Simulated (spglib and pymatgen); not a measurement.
The cell below is in an arbitrary setting: basis, origin, orientation and order of atoms are not standard.

```yaml
crystal:
  lattice:
    - [-3.94392, 3.94392, 0.00000]
    - [-1.97196, 1.97196, 4.94365]
    - [0.00000, 3.94392, -9.88731]
  atoms:
    - { symbol: Ca, position: [0.25776, 0.48051, 0.49854] }
    - { symbol: Fe, position: [0.50776, 0.98051, 0.99854] }
    - { symbol: Fe, position: [0.00776, 0.98051, 0.99854] }
    - { symbol: Si, position: [0.62522, 0.74559, 0.49854] }
    - { symbol: Si, position: [0.89030, 0.21543, 0.49854] }
```

Find the space group, the conventional cell and the occupied Wyckoff positions.

Tetragonal, point group 4/mmm, Pearson symbol tI10; the primitive cell holds 5 atoms. Sites, in one of the equivalent choices of origin:

Space group I4/mmm (No. 139); a = b = 3.944 Å, c = 9.887 Å, α = β = γ = 90.00°

```json
[
 {"atom": "Ca", "site": "2a", "symmetry": "4/mmm", "x": "0.0000", "y": "0.0000", "z": "0.0000"},
 {"atom": "Fe", "site": "4d", "symmetry": "-4m2", "x": "0.0000", "y": "0.5000", "z": "0.2500"},
 {"atom": "Si", "site": "4e", "symmetry": "4mm", "x": "0.0000", "y": "0.0000", "z": "0.3675"}
]
```

Structure: Materials Project mp-1068250, relaxed with DFT. Worked out with spglib and pymatgen to 0.01 Å.
